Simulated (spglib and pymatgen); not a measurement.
```xyz
16
Lattice="5.9787 -3.1083 0.0000 5.9787 3.1083 0.0000 -2.4425 0.0000 11.7732" Properties=species:S:1:pos:R:3 pbc="T T T"
K      5.3681    -2.4757     2.9433
K      4.1469     2.4757     8.8299
Ta     2.9894     1.5542     0.0000
Ta     1.7681    -1.5542     5.8866
Cl     4.7586     0.6156     1.2507
Cl     4.7564    -0.6156    10.5225
Cl     5.9776     0.6156     4.6359
Cl     3.5374    -0.6156     7.1373
Cl     8.1255    -0.5637     1.9694
Cl     1.3895     0.5637     9.8038
Cl     2.6108    -0.5637     3.9172
Cl     6.9042     0.5637     7.8560
Cl     0.4453     0.3575     6.2737
Cl     9.0697    -0.3575     5.4995
Cl     7.8484     0.3575    11.3861
Cl     1.6666    -0.3575     0.3871
```

Find the space group, the conventional cell and the occupied Wyckoff positions.

Monoclinic, point group 2/m, Pearson symbol mS32; the primitive cell holds 16 atoms. Sites, in one of the equivalent choices of origin:

Space group C2/c (No. 15); a = 11.9575 Å, b = 6.2167 Å, c = 12.0239 Å, α = γ = 90.00°, β = 101.72°

```
atom  site  symmetry       x       y       z
----  ----  --------  ------  ------  ------
K       4e         2  0.0000  0.1018  0.7500
Ta      4d        -1  0.2500  0.2500  0.5000
Cl      8f         1  0.0803  0.4010  0.3938
Cl      8f         1  0.2863  0.0907  0.3327
Cl      8f         1  0.1461  0.0575  0.0329
```

Structure: Materials Project mp-1211251, relaxed with DFT. Analysis: spglib and pymatgen, 0.01 Å.
